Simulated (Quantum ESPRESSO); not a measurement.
Output of a Quantum ESPRESSO run (abridged):

```
     Message from routine setup:
     using ibrav=0 with symmetry is DISCOURAGED, use correct ibrav instead
     G-vector sticks info
     --------------------
     sticks:   dense  smooth     PW     G-vecs:    dense   smooth      PW
     Sum        1451    1161    353                39823    28513    4709

     bravais-lattice index     =            0
     lattice parameter (alat)  =      10.3113  a.u.
     unit-cell volume          =     834.2995 (a.u.)^3
     number of atoms/cell      =           10
     number of atomic types    =            2
     number of electrons       =        48.00
     number of Kohn-Sham states=           28
     kinetic-energy cutoff     =      40.0000  Ry
     charge density cutoff     =     200.0000  Ry
     scf convergence threshold =      1.0E-11
     mixing beta               =       0.7000
     number of iterations used =            8  plain     mixing
     Exchange-correlation= SLA  PW   PSX  PSC
                           (   1   4  10   8   0   0   0)

     crystal axes: (cart. coord. in units of alat)
               a(1) = (   0.869094  -0.494647   0.000000 )
               a(2) = (   0.869094   0.494647   0.000000 )
               a(3) = (   0.000000   0.000000   0.885085 )

     reciprocal axes: (cart. coord. in units 2 pi/alat)
               b(1) = (  0.575312 -1.010822  0.000000 )
               b(2) = (  0.575312  1.010822 -0.000000 )
               b(3) = ( -0.000000  0.000000  1.129835 )

     ./al_pbesol_v1.uspp.F.UPF
     Pseudo is Ultrasoft + core correction, Zval =  3.0
     Using radial grid of  893 points,  3 beta functions with:
     Q(r) pseudized with  8 coefficients,  rinner =    0.900   0.900   0.900
                                                       0.900   0.900

     ./o_pbesol_v1.2.uspp.F.UPF
     Pseudo is Ultrasoft + core correction, Zval =  6.0
     Using radial grid of  737 points,  5 beta functions with:
     Q(r) pseudized with  8 coefficients,  rinner =    0.900   0.900   0.900
                                                       0.900   0.900

     atomic species   valence    mass     pseudopotential
     Al                3.00    26.98150     Al( 1.00)
     O                 6.00    15.99900     O ( 1.00)

      4 Sym. Ops. (no inversion) found ( 2 have fractional translation)

   Cartesian axes

     site n.     atom                  positions (alat units)
         1        Al     tau(   1) = (   1.4459118  -0.1587618   0.8246953  )
         2        Al     tau(   2) = (   0.2922763   0.1587618   0.3821530  )
         3        Al     tau(   3) = (   0.2922763  -0.1587618   0.8246953  )
         4        Al     tau(   4) = (   1.4459118   0.1587618   0.3821530  )
         5        O      tau(   5) = (   0.8690941  -0.2778926   0.4329392  )
         6        O      tau(   6) = (   0.8690941   0.2778926   0.8754815  )
         7        O      tau(   7) = (   1.3538574  -0.1187647   0.5200049  )
         8        O      tau(   8) = (   0.3843308   0.1187647   0.0774626  )
         9        O      tau(   9) = (   0.3843308  -0.1187647   0.5200049  )
        10        O      tau(  10) = (   1.3538574   0.1187647   0.0774626  )

     number of k points=    52
                       cart. coord. in units 2pi/alat
        k(    1) = (   0.0000000   0.0000000   0.0000000), wk =   0.0092593
        k(    2) = (   0.0000000   0.0000000   0.1883059), wk =   0.0185185
        k(    3) = (   0.0000000   0.0000000   0.3766118), wk =   0.0185185
   [... 49 lines left out ...]

     Dense  grid:    39823 G-vectors     FFT dimensions: (  48,  48,  48)

     Smooth grid:    28513 G-vectors     FFT dimensions: (  45,  45,  40)

     Initial potential from superposition of free atoms

     starting charge      47.9906, renormalised to      48.0000

     Self-consistent Calculation

     iteration #  1     ecut=    40.00 Ry     beta= 0.70
     Davidson diagonalization with overlap
     ethr =  1.00E-02,  avg # of iterations =  2.5

     total energy              =    -220.06931831 Ry
     estimated scf accuracy    <       2.85556504 Ry

     iteration #  2     ecut=    40.00 Ry     beta= 0.70
     Davidson diagonalization with overlap
     ethr =  5.95E-03,  avg # of iterations =  2.4

     total energy              =    -220.92875830 Ry
     estimated scf accuracy    <       2.13061412 Ry

     iteration #  3     ecut=    40.00 Ry     beta= 0.70
     Davidson diagonalization with overlap
     ethr =  4.44E-03,  avg # of iterations =  2.0

     total energy              =    -221.26807197 Ry
     estimated scf accuracy    <       0.03491906 Ry

   [... 8 blocks of this kind left out ...]

     iteration # 12     ecut=    40.00 Ry     beta= 0.70
     Davidson diagonalization with overlap
     ethr =  6.86E-12,  avg # of iterations =  2.1

     total energy              =    -221.28488513 Ry
     estimated scf accuracy    <          2.1E-11 Ry

     iteration # 13     ecut=    40.00 Ry     beta= 0.70
     Davidson diagonalization with overlap
     ethr =  1.00E-13,  avg # of iterations =  2.9

     End of self-consistent calculation

          k = 0.0000 0.0000 0.0000 (  3571 PWs)   bands (ev):

   -15.7946 -14.4767 -14.4469 -14.3116 -12.7441 -12.7051  -3.3583  -3.0186
    -3.0185  -1.7454  -1.3190  -1.1767  -0.2037  -0.1543   0.0270   0.4907
     1.2742   1.3702   1.4805   1.5756   2.0720   2.4934   2.9832   3.0176
     7.6474  11.7547  12.1350  12.4199

          k = 0.0000 0.0000 0.1883 (  3569 PWs)   bands (ev):

   -15.7191 -14.5576 -14.4623 -14.3190 -12.7384 -12.7025  -3.2261  -3.1840
    -3.1174  -1.6372  -1.1361  -1.0155  -0.2397  -0.0897  -0.0331   0.2827
     1.3102   1.3614   1.3940   1.4364   2.2004   2.4743   2.9656   2.9855
     8.0378  11.9331  12.0386  12.1309

   [... 50 blocks of this kind left out ...]

     highest occupied, lowest unoccupied level (ev):     3.0176    7.6474

!    total energy              =    -221.28488513 Ry
     estimated scf accuracy    <          9.1E-13 Ry

     The total energy is the sum of the following terms:
     one-electron contribution =    -105.46444972 Ry
     hartree contribution      =      79.51043735 Ry
     xc contribution           =     -61.68048067 Ry
     ewald contribution        =    -133.65039209 Ry

     convergence has been achieved in  13 iterations

     Forces acting on atoms (cartesian axes, Ry/au):

     atom    1 type  1   force =    -0.00753398   -0.00030358   -0.00401185
     atom    2 type  1   force =     0.00753398    0.00030358   -0.00401185
     atom    3 type  1   force =     0.00753398   -0.00030358   -0.00401185
     atom    4 type  1   force =    -0.00753398    0.00030358   -0.00401185
     atom    5 type  2   force =     0.00000000    0.01958722    0.01672334
     atom    6 type  2   force =     0.00000000   -0.01958722    0.01672334
     atom    7 type  2   force =     0.00140388   -0.00084162   -0.00434982
     atom    8 type  2   force =    -0.00140388    0.00084162   -0.00434982
     atom    9 type  2   force =    -0.00140388   -0.00084162   -0.00434982
     atom   10 type  2   force =     0.00140388    0.00084162   -0.00434982

     Total force =     0.041290     Total SCF correction =     0.000001

          total   stress  (Ry/bohr**3)                   (kbar)     P=      131.80
   0.00108170  -0.00000000   0.00000000          159.12       -0.00        0.00
  -0.00000000   0.00078420   0.00000000           -0.00      115.36        0.00
   0.00000000   0.00000000   0.00082188            0.00        0.00      120.90

   JOB DONE.
```

Task: Reconstruct the input of this run.

Result: Other spellings and defaults could give the same log, and not every line can be read from it. The input that was run (DFT, PBEsol, plane waves, GBRV 1.5 ultrasoft (PBESOL) pseudopotentials):

```fortran
&control
 calculation = 'scf'
 prefix = 'al2o3'
 outdir = './tmp/'
 pseudo_dir = './'
 tprnfor = .true.
 tstress = .true.
/
&system
 ibrav = 0
 nat = 10
 ntyp = 2
 ecutwfc = 40
 ecutrho = 200
 occupations = 'fixed'
 nbnd = 28
/
&electrons
 conv_thr = 1.0e-11
 mixing_beta = 0.7
/
ATOMIC_SPECIES
Al    26.9815  al_pbesol_v1.uspp.F.UPF
O     15.9990  o_pbesol_v1.2.uspp.F.UPF
ATOMIC_POSITIONS angstrom
Al    7.8896547058   -0.8662880509    4.4999711020
Al    1.5948132942    0.8662880509    2.0852276020
Al    1.5948132942   -0.8662880509    4.4999711020
Al    7.8896547058    0.8662880509    2.0852276020
O     4.7422340000   -1.5163279754    2.3623435660
O     4.7422340000    1.5163279754    4.7770870660
O     7.3873572805   -0.6480426253    2.8374202022
O     2.0971107195    0.6480426253    0.4226767022
O     2.0971107195   -0.6480426253    2.8374202022
O     7.3873572805    0.6480426253    0.4226767022
K_POINTS automatic
6 6 6  0 0 0
CELL_PARAMETERS angstrom
   4.7422340000    -2.6990530000     0.0000000000
   4.7422340000     2.6990530000     0.0000000000
   0.0000000000     0.0000000000     4.8294870000
```

The starting cell comes from a database of computed structures (which also holds hypothetical and non-ambient phases and stackings), without a prior relaxation at this level. Its lattice was rescaled by a random factor within 2.5 % of one. With a pressure of about 13 GPa the cell is away from its equilibrium volume at this level.
